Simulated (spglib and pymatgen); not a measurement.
TaS$_{2}$ in Cmcm

Space group Cmcm (No. 63); a = 3.3394 Å, b = 5.7842 Å, c = 23.4846 Å, α = β = γ = 90.00°

| atom | site | symmetry | x | y | z |
|---|---|---|---|---|---|
| Ta | 4c | m2m | 0.0000 | 0.0822 | 0.7500 |
| S | 8f | m.. | 0.0000 | 0.2512 | 0.1841 |

In the conventional cell, repeated periodically, the S atom at (0.0000, 0.2512, 0.1841) of the first cell is replaced by Sc; no atom relaxes.

Q: Give the symmetry of the changed crystal and its independent sites.

A: Monoclinic, point group m (order 2, from 8), Pearson symbol mP12. (No energy is implied.) Sites in one of the equivalent settings:

Space group Pm (No. 6); a = 5.784 Å, b = 3.339 Å, c = 23.485 Å, α = 90.00°, β = 90.00°, γ = 90.00°

| atom | site | symmetry | x | y | z |
|---|---|---|---|---|---|
| Ta | 1a | m | 0.0822 | 0.0000 | 0.7500 |
| Ta | 1b | m | 0.4178 | 0.5000 | 0.2500 |
| Sc | 1a | m | 0.2512 | 0.0000 | 0.1841 |
| S | 1b | m | 0.2488 | 0.5000 | 0.8159 |
| S | 1b | m | 0.2488 | 0.5000 | 0.6841 |
| S | 1a | m | 0.2512 | 0.0000 | 0.3159 |
| Ta | 1b | m | 0.5822 | 0.5000 | 0.7500 |
| Ta | 1a | m | 0.9178 | 0.0000 | 0.2500 |
| S | 1b | m | 0.7512 | 0.5000 | 0.1841 |
| S | 1a | m | 0.7488 | 0.0000 | 0.8159 |
| S | 1a | m | 0.7488 | 0.0000 | 0.6841 |
| S | 1b | m | 0.7512 | 0.5000 | 0.3159 |

Coordinates from mp-1217915 of the Materials Project (computed, not measured). (spglib and pymatgen; tolerance 0.01 Å.)
